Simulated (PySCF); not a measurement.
Gas-phase reaction: SnF₂ + 4 ClF ⇌ SnCl₄ + 6 F

Energies from PySCF, thermal terms from the rigid-rotor harmonic-oscillator model, ideal gas at 1 bar. † marks an energy on the PBE0/def2-TZVP geometry and frequencies. MP2 and CCSD(T) freeze the core. Open shells (unrestricted): F (multiplicity 2, electronic degeneracy 6); the rest are closed-shell singlets. Spin-orbit splitting is ignored; it lowers the true energy and changes the entropy of F. B3LYP is the form with VWN-RPA correlation. Sn: scalar-relativistic def2 core potential, no spin-orbit coupling. MP2 isn't extrapolated to the basis-set limit; its ΔH°(298 K) is 559.0 kJ in def2-SVP and 741.5 kJ in def2-TZVPP. CCSD(T) isn't extrapolated to the basis-set limit; its ΔH°(298 K) is 488.6 kJ in def2-SVP and 648.5 kJ in def2-TZVPP. The harmonic model lacks anharmonicity and excited electronic states, which grow with temperature; levels with a mode under 35 cm⁻¹ are left out. Soft modes under 120 cm⁻¹ make the harmonic entropy rough for SnCl₄.

```json
[
 {"level": "B3LYP/def2-TZVP†", "ΔE electronic, kJ": "767", "ΔH°(298 K), kJ": "764", "ΔS°(298 K), J/K": "178", "ΔG°(800 K), kJ": "609"},
 {"level": "BLYP/def2-TZVP†", "ΔE electronic, kJ": "919", "ΔH°(298 K), kJ": "916", "ΔS°(298 K), J/K": "178", "ΔG°(800 K), kJ": "762"},
 {"level": "CCSD(T)/def2-SVP†", "ΔE electronic, kJ": "492", "ΔH°(298 K), kJ": "489", "ΔS°(298 K), J/K": "178", "ΔG°(800 K), kJ": "334"},
 {"level": "M06-2X/def2-TZVP†", "ΔE electronic, kJ": "693", "ΔH°(298 K), kJ": "690", "ΔS°(298 K), J/K": "178", "ΔG°(800 K), kJ": "536"},
 {"level": "MP2/def2-SVP†", "ΔE electronic, kJ": "562", "ΔH°(298 K), kJ": "559", "ΔS°(298 K), J/K": "178", "ΔG°(800 K), kJ": "405"},
 {"level": "PBE/def2-TZVP†", "ΔE electronic, kJ": "921", "ΔH°(298 K), kJ": "918", "ΔS°(298 K), J/K": "178", "ΔG°(800 K), kJ": "763"},
 {"level": "PBE0/def2-SVP†", "ΔE electronic, kJ": "595", "ΔH°(298 K), kJ": "592", "ΔS°(298 K), J/K": "178", "ΔG°(800 K), kJ": "437"},
 {"level": "LDA/def2-TZVP†", "ΔE electronic, kJ": "1245", "ΔH°(298 K), kJ": "1242", "ΔS°(298 K), J/K": "178", "ΔG°(800 K), kJ": "1087"},
 {"level": "ωB97M-V/def2-TZVP†", "ΔE electronic, kJ": "733", "ΔH°(298 K), kJ": "730", "ΔS°(298 K), J/K": "178", "ΔG°(800 K), kJ": "576"},
 {"level": "ωB97X-V/def2-TZVP†", "ΔE electronic, kJ": "718", "ΔH°(298 K), kJ": "715", "ΔS°(298 K), J/K": "178", "ΔG°(800 K), kJ": "561"}
]
```
ΔH° is lowest at CCSD(T)/def2-SVP† and highest at LDA/def2-TZVP†. No reference value is set beside these.
